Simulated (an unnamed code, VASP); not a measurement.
**SiNi8Ge7 (random alloy of the MnP-type NiSi-NiGe line, x = 0.875): VASP beside the unnamed code**

Aim: how closely do two programs agree when they are given the same cell, functional and k mesh? Of the first pair: The structure shown is the start of the unnamed-code relaxation below; VASP solves that cell, so the two are compared at the walk's first step.

Method: plane waves, with VASP 6.6.1 beside it; PBE, in the unnamed code.

**1. The starting structure**

The cell holds 64 atoms: 32 Ni, 28 Ge and 4 Si. Its edges and angles: a = 10.783 Å, b = 6.893 Å, c = 11.645 Å, α = 90.0°, β = 90.0°, γ = 90.0°. It derives from SiNi (MnP-type NiSi-NiGe), repeated 2×2×2. MnP-type NiSi-NiGe: 64 atoms, 28 of 32 Si sites given to Ge at random, cell and internal coordinates interpolated linearly between the end members (Vegard's rule); (so at first; earlier steps may have moved the atoms), displaced by a Gaussian of 0.02 A. Lattice constants are starting values near those of PBE.

**2. The unnamed code: relaxation, PBE**

The unnamed code runs on its default PAW (the set named soft_2) files.

The two programs are compared at the cell with which this relaxation starts, whose forces are those of its first step.

input.yaml reads:

```yaml
crystal:
  lattice:
    - [10.7825, 0.0, 0.0]
    - [0.0, 6.8925, 0.0]
    - [0.0, 0.0, 11.645]
  atoms:
    - { symbol: Ni, position: [0.00691, 0.12322, 0.09284] }
    - { symbol: Ni, position: [0.24411, 0.37751, 0.3398] }
    - { symbol: Ni, position: [0.49934, 0.37279, 0.4068] }
    - { symbol: Ni, position: [0.25344, 0.12924, 0.15271] }
    - { symbol: Ge, position: [0.0889, 0.12389, 0.29525] }
    - { symbol: Si, position: [0.15846, 0.3745, 0.04179] }
    - { symbol: Si, position: [0.41058, 0.37669, 0.20481] }
    - { symbol: Ge, position: [0.34162, 0.12762, 0.45756] }
    - { symbol: Ni, position: [0.00557, 0.12302, 0.59354] }
    - { symbol: Ni, position: [0.24436, 0.37422, 0.84466] }
    - { symbol: Ni, position: [0.49482, 0.37385, 0.90507] }
    - { symbol: Ni, position: [0.25233, 0.12305, 0.65623] }
    - { symbol: Ge, position: [0.08743, 0.12568, 0.79615] }
    - { symbol: Ge, position: [0.16188, 0.37444, 0.54178] }
    - { symbol: Ge, position: [0.40911, 0.37991, 0.70679] }
    - { symbol: Ge, position: [0.33832, 0.12555, 0.96031] }
    - { symbol: Ni, position: [0.00412, 0.62679, 0.09427] }
    - { symbol: Ni, position: [0.24545, 0.87168, 0.34315] }
    - { symbol: Ni, position: [0.49571, 0.8767, 0.40769] }
    - { symbol: Ni, position: [0.25563, 0.62583, 0.15777] }
    - { symbol: Ge, position: [0.0881, 0.62864, 0.29418] }
    - { symbol: Ge, position: [0.15995, 0.87642, 0.04317] }
    - { symbol: Ge, position: [0.4126, 0.87941, 0.21045] }
    - { symbol: Ge, position: [0.33691, 0.62081, 0.45583] }
    - { symbol: Ni, position: [0.0042, 0.62754, 0.59429] }
    - { symbol: Ni, position: [0.24235, 0.87411, 0.84517] }
    - { symbol: Ni, position: [0.49653, 0.87721, 0.90587] }
    - { symbol: Ni, position: [0.25353, 0.62554, 0.65695] }
    - { symbol: Ge, position: [0.08987, 0.62535, 0.79215] }
    - { symbol: Ge, position: [0.1612, 0.87535, 0.54524] }
    - { symbol: Ge, position: [0.41272, 0.87554, 0.70606] }
    - { symbol: Ge, position: [0.33832, 0.62623, 0.95683] }
    - { symbol: Ni, position: [0.50326, 0.12513, 0.09269] }
    - { symbol: Ni, position: [0.74739, 0.3737, 0.34585] }
    - { symbol: Ni, position: [0.99685, 0.37672, 0.40437] }
    - { symbol: Ni, position: [0.75421, 0.12715, 0.15461] }
    - { symbol: Si, position: [0.58901, 0.12509, 0.29094] }
    - { symbol: Ge, position: [0.66108, 0.37746, 0.04182] }
    - { symbol: Ge, position: [0.91115, 0.37119, 0.20663] }
    - { symbol: Ge, position: [0.8365, 0.12825, 0.4574] }
    - { symbol: Ni, position: [0.50385, 0.12275, 0.59594] }
    - { symbol: Ni, position: [0.74975, 0.36961, 0.84587] }
    - { symbol: Ni, position: [0.99912, 0.37598, 0.90419] }
    - { symbol: Ni, position: [0.7555, 0.12448, 0.65521] }
    - { symbol: Si, position: [0.58722, 0.1266, 0.79466] }
    - { symbol: Ge, position: [0.65934, 0.37651, 0.54133] }
    - { symbol: Ge, position: [0.91199, 0.37514, 0.70638] }
    - { symbol: Ge, position: [0.83931, 0.12752, 0.95799] }
    - { symbol: Ni, position: [0.50488, 0.6254, 0.09388] }
    - { symbol: Ni, position: [0.74725, 0.87567, 0.34492] }
    - { symbol: Ni, position: [0.99552, 0.86793, 0.40803] }
    - { symbol: Ni, position: [0.75796, 0.62628, 0.15608] }
    - { symbol: Ge, position: [0.58925, 0.62465, 0.29333] }
    - { symbol: Ge, position: [0.65842, 0.8735, 0.04159] }
    - { symbol: Ge, position: [0.91096, 0.87414, 0.20755] }
    - { symbol: Ge, position: [0.83918, 0.62786, 0.45707] }
    - { symbol: Ni, position: [0.50796, 0.6195, 0.59264] }
    - { symbol: Ni, position: [0.74777, 0.88234, 0.84332] }
    - { symbol: Ni, position: [0.99618, 0.87434, 0.90854] }
    - { symbol: Ni, position: [0.75337, 0.62697, 0.6557] }
    - { symbol: Ge, position: [0.58714, 0.62591, 0.79416] }
    - { symbol: Ge, position: [0.6629, 0.87468, 0.54224] }
    - { symbol: Ge, position: [0.91154, 0.8757, 0.70718] }
    - { symbol: Ge, position: [0.83936, 0.62837, 0.95733] }
kpoints:
  mp_grid: { grid: [2, 3, 2] }
hamiltonian:
  xc: pbe
scf:
  occupations: { method: fermi_dirac, width: 0.1 }
output:
  forces: true
relax:
  f_tol: 0.04
  max_steps: 150
  cell: {}
```

On the command line:

```bash
> dft run input.yaml --threads 6 --pin off --max-ram 102400MiB --backend cuda --events-out ev --progress --plain --runs-dir out
```

Numbers of over 12 decimals in the logs are rounded to 6 here.

The program printed:

```text
Engine: dft, x86_64-unknown-linux-gnu
Pseudopotentials: kind: paw
Pseudopotential: Ni, paw, valence charge 18, recommended cutoff 420 eV (normal), Ni.paw
Pseudopotential: Ge, paw, valence charge 14, recommended cutoff 420 eV (normal), Ge.paw
Pseudopotential: Si, paw, valence charge 4, recommended cutoff 420 eV (normal), Si.paw
Functional definition: PBE
  parameter kappa = 0.804
  parameter beta = 0.066725
  exchange = pbe_x(kappa = kappa, mu = beta*pi^2/3)
  correlation = pbe_c(beta = beta)
concurrent solve slots: 4 of 6 are kept, ahead of what memory takes: no pass of the eigensolver takes more rounds on 4
device memory: the entry about to start is reckoned to put 18.2 GiB on a device that reports 68.1 GiB free
GPU FFT provider: cuFFT
GPU libraries: cuBLAS 13.8.2, cuFFT 12.4.0, cuSOLVER 12.3.4
Crystal: 64 atoms, lattice volume = 865.438 Å³
Basis set: ecut = 420 eV, 16937 PW (Γ), exchange–correlation on 150×96×160 points (8 copies of the dense FFT grid, shifted against one another)
Bands: 591, of which v1, the nominal top of the filled ones, is band 492 counted from 1 (491 counted from 0)
Symmetry: 1 space group operations
Space group: P1 (ITA 1), of the structure as read, at distance tolerance 9.5e-5 Å
k-points: 8 of 12 (time reversal used)
Non-local potential: Ni, projectors of the file, l = 0: 3, l = 1: 2, l = 2: 3, l = 3: 1
Non-local potential: Ge, projectors of the file, l = 0: 2, l = 1: 2, l = 2: 3, l = 3: 1
Non-local potential: Si, projectors of the file, l = 0: 2, l = 1: 2, l = 2: 2
PAW form: soft (Blöchl's): semilocal exchange-correlation on the pseudo side does not see the compensation charge
PAW one-centre angular grid: Ni, 590 points (default); XC on 64 Gauss nodes
PAW one-centre angular grid: Ge, 590 points (default); XC on 64 Gauss nodes
PAW one-centre angular grid: Si, 110 points (default); XC on 64 Gauss nodes
Initial density: superposition of atomic densities (neutral atoms: chi_scale 0, normalization atom), corrected by the library's trained network
Initial wavefunctions: pseudopotential atomic-orbital guess
GPU buffer pool allocated for 288000 grid points (all kernels)
GPU transforms: local potential and band sums: pruned to the plane-wave sphere, on 75×45×80
Functional: x = pbe(κ = 0.804, μ = 0.219515), c = pbe(β = 0.066725)
SCF iter   1: F=—  HF=-309694.194688 eV  |F-HF|=—  |Δ(HF+E_count)|=         —  Δρ=3.51e-3  dr2=4.75e-2  ethr=1.77e-3  ⟨swp⟩=5.0  Hψ=15636  notcnv=0  defer=243
preconditioner: auto → Kerker (q_TF=auto, 2.787 Å⁻¹)  [metal: Δε(μ)=0.011 eV  Ē_g=15.822 eV  σ=0.100 eV  W_gap=0.03  n_scr=308 (ndim 8)  ℏωp=34.1 eV  f_vac=0.000  D(μ)=15.55/eV (n_scr^D=74)]
SCF iter   2: F=—  HF=-309694.190860 eV  |F-HF|=—  |Δ(HF+E_count)|=   3.83e-3  Δρ=1.69e-3  dr2=1.62e-2  ethr=4.82e-6  ⟨swp⟩=2.0  Hψ=8155  notcnv=0  defer=280
SCF iter   3: F=—  HF=-309694.196502 eV  |F-HF|=—  |Δ(HF+E_count)|=   5.64e-3  Δρ=3.73e-4  dr2=2.71e-3  ethr=1.64e-6  ⟨swp⟩=2.4  Hψ=5946  notcnv=0  defer=280
SCF iter   4: F=—  HF=-309694.201391 eV  |F-HF|=—  |Δ(HF+E_count)|=   4.89e-3  Δρ=1.38e-4  dr2=4.04e-4  ethr=2.76e-7  ⟨swp⟩=2.2  Hψ=6931  notcnv=0  defer=280
SCF iter   5: F=—  HF=-309694.190993 eV  |F-HF|=—  |Δ(HF+E_count)|=   1.04e-2  Δρ=5.46e-5  dr2=9.03e-5  ethr=4.10e-8  ⟨swp⟩=2.0  Hψ=7173  notcnv=0  defer=280
SCF iter   6: F=—  HF=-309694.197752 eV  |F-HF|=—  |Δ(HF+E_count)|=   6.76e-3  Δρ=2.94e-5  dr2=1.82e-5  ethr=9.17e-9  ⟨swp⟩=2.1  Hψ=7158  notcnv=0  defer=280
SCF iter   7: F=—  HF=-309694.197751 eV  |F-HF|=—  |Δ(HF+E_count)|=   1.42e-6  Δρ=1.16e-5  dr2=3.86e-6  ethr=1.85e-9  ⟨swp⟩=2.0  Hψ=5396  notcnv=0  defer=280
SCF iter   8: F=—  HF=-309694.197750 eV  |F-HF|=—  |Δ(HF+E_count)|=   5.23e-7  Δρ=5.89e-6  dr2=3.74e-7  ethr=3.92e-10  ⟨swp⟩=2.0  Hψ=7152  notcnv=0  defer=280
SCF iter   9: F=—  HF=-309694.197750 eV  |F-HF|=—  |Δ(HF+E_count)|=   3.82e-8  Δρ=2.20e-6  dr2=1.27e-7  ethr=1.02e-11  ⟨swp⟩=4.0  Hψ=13762  notcnv=0
SCF iter  10: F=-309694.197750 eV  HF=-309694.197750 eV  |F-HF|=1.97e-8  |Δ(HF+E_count)|=   9.60e-9  Δρ=1.44e-6  dr2=1.72e-8  ethr=1.02e-11  ⟨swp⟩=3.0  Hψ=12646  notcnv=0
SCF 1 converged in 10 iterations: F = -309694.197750 eV  dr2 = 1.72e-8
  greatest PAW one-centre occupation: 1.001 electrons in one spin orbital (limit 2), on the Ni atom at site 27 (counted from 0), in its partial waves of l = 1
relax step   1: F+E_penalty+E_count = -309694.19775028 eV  Δ(F+E_penalty+E_count) = +0.000e0 eV  max|allowed force component| = 9.059e-1 eV/Å  Δτ_max = 0.0000 Å  P = -0.228 GPa  Ω = 865.438 Å³  (10 SCF iters, dr2 threshold 1.00e-7 eV, accepted)
concurrent solve slots: 4 of 6 are kept, ahead of what memory takes: no pass of the eigensolver takes more rounds on 4
device memory: the entry about to start is reckoned to put 17.0 GiB (of the 18.2 GiB reckoned in all, the device holds 1.2 GiB already) on a device that reports 67.0 GiB free
GPU FFT provider: cuFFT
[...]
--- Relaxed structure (5 steps of the walk, 5 accepted, 1 SCFs on fresh bases) ---
  F+E_penalty+E_count = -309695.24883804 eV   max|allowed force component| = 6.101e-3 eV/Å   (the final SCF, on the basis selected at the relaxed cell)
  cell:  # Å, volume = 866.8112 Å³
    - [10.835947, 0.000750318, 0.000170986]
    - [0.000479626, 6.824593, -0.000214797]
    - [0.000184663, -0.000362903, 11.721436]
  atoms:
    - { symbol: Ni, position: [0.0079616, 0.133256, 0.093833] }
    - { symbol: Ni, position: [0.252288, 0.376049, 0.342111] }
    - { symbol: Ni, position: [0.498343, 0.366047, 0.399821] }
    - { symbol: Ni, position: [0.253718, 0.143393, 0.153872] }
    - { symbol: Ge, position: [0.095992, 0.127257, 0.292140] }
    - { symbol: Si, position: [0.156960, 0.376452, 0.038423] }
    - { symbol: Si, position: [0.409480, 0.373367, 0.211292] }
    - { symbol: Ge, position: [0.344457, 0.124782, 0.458882] }
    - { symbol: Ni, position: [0.00274599, 0.125570, 0.595460] }
    - { symbol: Ni, position: [0.245289, 0.376320, 0.847259] }
    - { symbol: Ni, position: [0.500560, 0.365874, 0.903452] }
    - { symbol: Ni, position: [0.252443, 0.125583, 0.655417] }
    - { symbol: Ge, position: [0.094542, 0.124201, 0.793127] }
    - { symbol: Ge, position: [0.156102, 0.376621, 0.541301] }
    - { symbol: Ge, position: [0.406095, 0.374063, 0.709959] }
    - { symbol: Ge, position: [0.343151, 0.127931, 0.959575] }
    - { symbol: Ni, position: [0.00615148, 0.617640, 0.093103] }
    - { symbol: Ni, position: [0.247733, 0.874490, 0.344899] }
    - { symbol: Ni, position: [0.500038, 0.884978, 0.402090] }
    - { symbol: Ni, position: [0.254864, 0.607076, 0.153876] }
    - { symbol: Ge, position: [0.095972, 0.623388, 0.291176] }
    - { symbol: Ge, position: [0.157728, 0.874107, 0.045251] }
    - { symbol: Ge, position: [0.403554, 0.876583, 0.206494] }
    - { symbol: Ge, position: [0.347769, 0.626013, 0.456701] }
    - { symbol: Ni, position: [0.000937862, 0.625191, 0.594539] }
    - { symbol: Ni, position: [0.248639, 0.874586, 0.846142] }
    - { symbol: Ni, position: [0.499262, 0.885594, 0.903317] }
    - { symbol: Ni, position: [0.253834, 0.625190, 0.655548] }
    - { symbol: Ge, position: [0.094512, 0.626534, 0.792123] }
    - { symbol: Ge, position: [0.155006, 0.874119, 0.542367] }
    - { symbol: Ge, position: [0.406552, 0.876783, 0.708852] }
    - { symbol: Ge, position: [0.346531, 0.623071, 0.957591] }
    - { symbol: Ni, position: [0.501614, 0.133045, 0.099772] }
    - { symbol: Ni, position: [0.743173, 0.366586, 0.343236] }
    - { symbol: Ni, position: [0.996831, 0.376214, 0.405373] }
    - { symbol: Ni, position: [0.749536, 0.123459, 0.158767] }
    - { symbol: Si, position: [0.591347, 0.126069, 0.288045] }
    - { symbol: Ge, position: [0.656683, 0.375028, 0.043128] }
    - { symbol: Ge, position: [0.904396, 0.374873, 0.208630] }
    - { symbol: Ge, position: [0.844637, 0.124875, 0.459068] }
    - { symbol: Ni, position: [0.504556, 0.126005, 0.597672] }
    - { symbol: Ni, position: [0.744456, 0.366487, 0.844586] }
    - { symbol: Ni, position: [0.999967, 0.376121, 0.908350] }
    - { symbol: Ni, position: [0.748966, 0.125922, 0.658495] }
    - { symbol: Si, position: [0.593202, 0.125720, 0.789892] }
    - { symbol: Ge, position: [0.654852, 0.375006, 0.541216] }
    - { symbol: Ge, position: [0.904764, 0.375021, 0.709303] }
    - { symbol: Ge, position: [0.845599, 0.125026, 0.960960] }
    - { symbol: Ni, position: [0.499990, 0.616843, 0.097740] }
    - { symbol: Ni, position: [0.744124, 0.884046, 0.342345] }
    - { symbol: Ni, position: [0.997604, 0.874557, 0.404032] }
    - { symbol: Ni, position: [0.752771, 0.627544, 0.154937] }
    - { symbol: Ge, position: [0.593919, 0.625173, 0.292056] }
    - { symbol: Ge, position: [0.652798, 0.875592, 0.043753] }
    - { symbol: Ge, position: [0.907241, 0.876060, 0.206124] }
    - { symbol: Ge, position: [0.842588, 0.625912, 0.454942] }
    - { symbol: Ni, position: [0.503004, 0.624928, 0.595318] }
    - { symbol: Ni, position: [0.743599, 0.884449, 0.844617] }
    - { symbol: Ni, position: [0.998039, 0.874540, 0.906621] }
    - { symbol: Ni, position: [0.751774, 0.624915, 0.654467] }
    - { symbol: Ge, position: [0.595533, 0.625423, 0.793916] }
    - { symbol: Ge, position: [0.655334, 0.875826, 0.541817] }
    - { symbol: Ge, position: [0.903843, 0.875787, 0.708732] }
    - { symbol: Ge, position: [0.843589, 0.625686, 0.956698] }
```

It took 24 s on 1 × NVIDIA H100 80GB HBM3 with 6 threads of AMD EPYC 7R13 (Zen 3), shared host; peak memory 1.5 GiB.

In the SCF lines HF is the Harris–Foulkes energy and dr2 the Hartree energy of the density residual, in eV; the loop may stop once dr2 is under the threshold and the program's other checks hold. Hψ counts applications of the Hamiltonian.

(Part 1 of 2 ends here.)

[Lines on the potential files, build, host, timing and source positions are cut from VASP's logs without a mark.]

[Logs are printed without paths, hosts, clocks, repeated set-up lines and the standing remarks that a program may print on its own settings, such as how far it seeks lower states.]

[Hosts, paths, dates, database ids (printed as entryN), source tags and the programs' standing remarks are cut or masked in the printed files.]

[VASP runs that did not converge can be left out without a line of their own.]
